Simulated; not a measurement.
Isomers named by SMILES, on B3LYP-D3(BJ)/def2-TZVP minima from an xTB conformer search, which can miss the lowest; no zero-point energy; PBE, r2SCAN and the hybrid carry no dispersion term.

Differences count from MP2/CBS(cc-pV(T+d)Z, cc-pV(Q+d)Z) + ΔCCSD(T)/cc-pV(T+d)Z; MP2/CBS(cc-pVTZ, cc-pVQZ) + ΔCCSD(T)/cc-pVTZ; MP2/CBS(def2-TZVPP, def2-QZVPP) + ΔCCSD(T)/def2-TZVPP, levels with limits of their own (frozen cores; CBS by X⁻³).

Programs: unnamed code, PySCF.

How rows were picked: at random from our runs on main-group systems up to Kr with small T1, no raised doubt and a triple-zeta or limit CCSD(T) value.

The energy of the highest isomer run above the lowest (kcal/mol):

| system | comparison level |
|---|---|
| BSC over CBS | 12.57 |
| C[O][AlH][OH] over [CH3][Al]([OH])[OH] | 25.82 |
| [SiH3][CH2][GeH3] over C[SiH2][GeH3] | 5.48 |
| CS[SeH] over C[Se]S | 2.02 |
| C[O][GaH2] over [CH3][GaH][OH] | 23.42 |
| C[S][AlH2] over [CH3][AlH][SH] | 15.89 |
| OB(O)[SiH3] over OBO[SiH3] | 29.57 |
| C[CH2][GaH2] over [CH3][GaH][CH3] | 11.56 |

Task: How does PBE/def2-TZVPP fare on these: sign and size of its difference for each, and how do r2SCAN/def2-TZVPP, PBE0/def2-TZVPP, wB97M-V/def2-TZVPP, B3LYP/6-31G*, B3LYP/LANL2DZ compare on average?

Result: PBE less the value above: OB(O)[SiH3] over OBO[SiH3] -5.83; [SiH3][CH2][GeH3] over C[SiH2][GeH3] 3.81; C[O][GaH2] over [CH3][GaH][OH] -1.14; C[O][AlH][OH] over [CH3][Al]([OH])[OH] -0.91; CS[SeH] over C[Se]S -0.50; C[S][AlH2] over [CH3][AlH][SH] -0.41; BSC over CBS -0.14; C[CH2][GaH2] over [CH3][GaH][CH3] 0.06 kcal/mol. PBE lies above in 2 of 8; its largest difference is -5.83 kcal/mol (OB(O)[SiH3] over OBO[SiH3]), its smallest 0.06 kcal/mol (C[CH2][GaH2] over [CH3][GaH][CH3]). Over these rows, PBE/def2-TZVPP: mean signed -0.633, mean absolute 1.600, median absolute 0.704; r2SCAN/def2-TZVPP: mean signed 0.192, mean absolute 0.882, median absolute 0.623; PBE0/def2-TZVPP: mean signed -0.278, mean absolute 1.164, median absolute 0.618; wB97M-V/def2-TZVPP: mean signed -0.043, mean absolute 0.436, median absolute 0.391; B3LYP/6-31G*: mean signed -2.708, mean absolute 3.932, median absolute 2.991; B3LYP/LANL2DZ: mean signed -0.703, mean absolute 2.485, median absolute 0.850 kcal/mol.

Row by row, each level less the value above:

```
system                                  r2SCAN/def2-TZVPP  PBE0/def2-TZVPP  wB97M-V/def2-TZVPP  B3LYP/6-31G*  B3LYP/LANL2DZ
--------------------------------------  -----------------  ---------------  ------------------  ------------  -------------
OB(O)[SiH3] over OBO[SiH3]                          -1.41            -3.67               -0.08          1.33         -10.31
[SiH3][CH2][GeH3] over C[SiH2][GeH3]                 2.56             3.08                0.83          3.57           2.21
C[O][GaH2] over [CH3][GaH][OH]                      -0.72            -0.69               -0.76         -8.27          -0.44
C[O][AlH][OH] over [CH3][Al]([OH])[OH]              -0.14            -0.74               -0.66         -9.12          -0.38
CS[SeH] over C[Se]S                                 -0.48            -0.54               -0.34         -1.51           0.85
C[S][AlH2] over [CH3][AlH][SH]                       0.65             0.00                0.30         -3.69          -0.85
BSC over CBS                                         0.60             0.46                0.45         -2.41          -0.77
C[CH2][GaH2] over [CH3][GaH][CH3]                    0.49            -0.12               -0.07         -1.57           4.07
```
